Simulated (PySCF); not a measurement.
PySCF was given this input:
```python
from pyscf import gto, scf, tdscf

mol = gto.Mole()
mol.atom = '''
    Cl   -0.556209   -1.745296    0.005136
    Ge    0.510140   -0.004443    0.015955
    Cl   -0.524545    1.754777   -0.032616
    H     2.048342   -0.018999   -0.043402
'''
mol.basis = '6-31g'
mol.charge = 1
mol.spin = 0
mol.verbose = 4
mol.build()

mf = scf.RHF(mol)
mf.kernel()
td = mf.TDHF()
td.nstates = 5
td.kernel()
td.analyze()
```

Question: What HOMO-LUMO gap does PySCF with HF/6-31G, TDHF give?

Answer: 12.58 eV

Question: Estimate the lowest excitation energy found that HF/6-31G, TDHF returns for this input.

Answer: 6.24 eV

Question: Predict the nuclear repulsion energy from HF/6-31G, TDHF.

Answer: 342.4653 Eh

Question: Give the excitation energies found at the level HF/6-31G, TDHF.

Answer: 6.24, 6.37, 6.81, 7.21, 7.40 eV

Question: Give the HOMO energy at the level HF/6-31G, TDHF.

Answer: -19.16 eV
